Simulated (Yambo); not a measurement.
Material: Sr2NCl (space group R-3m, No. 166) under isotropic strain of -0.7 % on all lattice vectors; a = b = c = 7.2671 Å, α = β = γ = 30.47° (4 atoms in the cell). The PBEsol cell relaxed from Materials Project entry mp-23033 was given an isotropic strain of -0.7 % on all lattice vectors, and the atoms were relaxed again.

With PBEsol (pw.x of Quantum ESPRESSO, ONCV potentials, without SOC), the gap between the mesh's edge points (F → F) is 1.731 eV.

### Question
By how much does one-shot G0W0 (Yambo; 4×4×4 Γ-centred k mesh, 132 bands and a 7 Ry block in the screening, 132 bands in G with the Bruneval-Gonze terminator, plasmon pole fitted at 27.2 eV) open this gap, and what gap results?

### Answer
The correction is 1.142 eV, giving 2.873 eV, 1.7 times the PBEsol value.  Convergence of the G0W0 settings was not tested.
